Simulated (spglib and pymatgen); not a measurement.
Space group Pm-3m (No. 221); a = b = c = 3.885 Å, α = β = γ = 90.00°

```tsv
atom	site	symmetry	x	y	z
Nb	1a	m-3m	0.0000	0.0000	0.0000
Ru	3c	4/mm.m	0.0000	0.5000	0.5000
```

Problem. Describe the stacking of atomic layers parallel to (111) and the surface mesh of an ideal cut.

Solution. Surface mesh 5.494 Å × 5.494 Å, angle 120.0°, area 26.14 Å². The stacking repeats (up to a lateral shift) every 2.243 Å. Layers (atoms within 0.1 Å grouped), per mesh:

| layer | height (Å) | atoms | gap to next (Å) |
|---|---|---|---|
| 1 | 0.00 | Nb Ru3 | 2.24 |

The structure is the DFT-relaxed one (GGA, GGA+U or r2SCAN) of Materials Project entry mp-11517. Analysis: spglib and pymatgen, 0.01 Å.
